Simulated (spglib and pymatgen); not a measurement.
```cif
data_Cl15K3Na12
_chemical_formula_sum 'K3 Na12 Cl15'
_space_group_name_H-M_alt 'R-3m :H'
_space_group_IT_number 166
_space_group_name_Hall '-R 3 2"'
_cell_length_a 4.03469
_cell_length_b 4.03469
_cell_length_c 49.99843
_cell_angle_alpha 90.000
_cell_angle_beta 90.000
_cell_angle_gamma 120.000
loop_
_atom_site_label
_atom_site_type_symbol
_atom_site_symmetry_multiplicity
_atom_site_Wyckoff_symbol
_atom_site_fract_x
_atom_site_fract_y
_atom_site_fract_z
_atom_site_occupancy
K1 K 3 a 0.00000 0.00000 0.00000 1
Na1 Na 6 c 0.00000 0.00000 0.40455 1
Na2 Na 6 c 0.00000 0.00000 0.19867 1
Cl1 Cl 6 c 0.00000 0.00000 0.29361 1
Cl2 Cl 3 b 0.00000 0.00000 0.50000 1
Cl3 Cl 6 c 0.00000 0.00000 0.10293 1
```

### Question
Which lines does a powder of this crystal give with Cu Kα radiation (λ = 1.54184 Å)?

### Answer
Simulated powder pattern, Cu Kα, λ = 1.54184 Å (kinematic, ideal powder, no thermal factors, no anomalous dispersion; the 30 strongest lines at most, above 1 %, up to 2θ = 90°):

```json
[
 {"2θ (°)": "26.49", "I/Imax (%)": "1.2", "hkl": "(1 0 -1 4)"},
 {"2θ (°)": "27.03", "I/Imax (%)": "2.9", "hkl": "(0 1 -1 5)"},
 {"2θ (°)": "28.44", "I/Imax (%)": "2.8", "hkl": "(1 0 -1 7)"},
 {"2θ (°)": "29.28", "I/Imax (%)": "1.1", "hkl": "(0 1 -1 8)"},
 {"2θ (°)": "31.23", "I/Imax (%)": "100", "hkl": "(1 0 -1 10)"},
 {"2θ (°)": "32.32", "I/Imax (%)": "1.2", "hkl": "(0 1 -1 11)"},
 {"2θ (°)": "34.69", "I/Imax (%)": "1.8", "hkl": "(1 0 -1 13)"},
 {"2θ (°)": "35.96", "I/Imax (%)": "1.6", "hkl": "(0 1 -1 14)"},
 {"2θ (°)": "40.07", "I/Imax (%)": "2.8", "hkl": "(0 1 -1 17)"},
 {"2θ (°)": "44.57", "I/Imax (%)": "28", "hkl": "(0 1 -1 20)"},
 {"2θ (°)": "44.93", "I/Imax (%)": "34", "hkl": "(1 1 -2 0)"},
 {"2θ (°)": "49.37", "I/Imax (%)": "2.7", "hkl": "(0 1 -1 23)"},
 {"2θ (°)": "55.11", "I/Imax (%)": "3.4", "hkl": "(0 0 0 30)"},
 {"2θ (°)": "55.73", "I/Imax (%)": "16", "hkl": "(0 2 -2 10)"},
 {"2θ (°)": "65.14", "I/Imax (%)": "7.8", "hkl": "(2 0 -2 20)"},
 {"2θ (°)": "68.82", "I/Imax (%)": "1.4", "hkl": "(1 1 -2 27)"},
 {"2θ (°)": "73.74", "I/Imax (%)": "7.8", "hkl": "(1 1 -2 30)"},
 {"2θ (°)": "74.28", "I/Imax (%)": "12", "hkl": "(2 1 -3 10)"},
 {"2θ (°)": "79.04", "I/Imax (%)": "2.6", "hkl": "(1 1 -2 33)"},
 {"2θ (°)": "81.84", "I/Imax (%)": "1.8", "hkl": "(1 0 -1 40)"},
 {"2θ (°)": "82.63", "I/Imax (%)": "7.7", "hkl": "(1 2 -3 20)"},
 {"2θ (°)": "82.89", "I/Imax (%)": "4.8", "hkl": "(3 0 -3 0)"},
 {"2θ (°)": "88.65", "I/Imax (%)": "1.6", "hkl": "(1 0 -1 43)"}
]
```

Coordinates from mp-1223387 of the Materials Project (computed, not measured). Worked out with spglib and pymatgen to 0.01 Å.
